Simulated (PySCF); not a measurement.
Gas-phase reaction: 2 GeHF₃ + 4 HF = 2 GeH₃ + 5 F₂

Energies from PySCF, thermal terms from the rigid-rotor harmonic-oscillator model, ideal gas at 1 bar. † marks an energy on the PBE0/def2-TZVP geometry and frequencies. MP2 freezes the core. Open shells (unrestricted): GeH₃ (multiplicity 2); the rest are closed-shell singlets. B3LYP is the form with VWN-RPA correlation. Ge: all electrons, no relativistic terms. GeHF₃, GeH₃: computed as isolated molecules; such fragments, hydroxides, amides, oligomers or adducts are transient or little studied in the gas. MP2 isn't extrapolated to the basis-set limit; its ΔH°(298 K) is 3340.9 kJ in def2-SVP and 3485.0 kJ in def2-TZVPP. The harmonic model lacks anharmonicity and excited electronic states, which grow with temperature; levels with a mode under 35 cm⁻¹ are left out.

```tsv
level	ΔE electronic, kJ	ΔH°(298 K), kJ	ΔS°(298 K), J/K	ΔG°(2500 K), kJ
B3LYP/def2-TZVP†	3237	3196	185	2778
BLYP/def2-TZVP†	3101	3060	185	2642
HF/def2-TZVP†	3488	3447	185	3029
MP2/def2-TZVPP†	3526	3485	185	3067
PBE/def2-TZVP†	3119	3078	185	2660
PBE0/def2-QZVP†	3311	3270	185	2852
r2SCAN/def2-TZVP†	3256	3215	185	2797
ωB97M-V/def2-TZVP†	3294	3253	185	2835
```
ΔH° is lowest at BLYP/def2-TZVP† and highest at MP2/def2-TZVPP†. No reference value is set beside these.
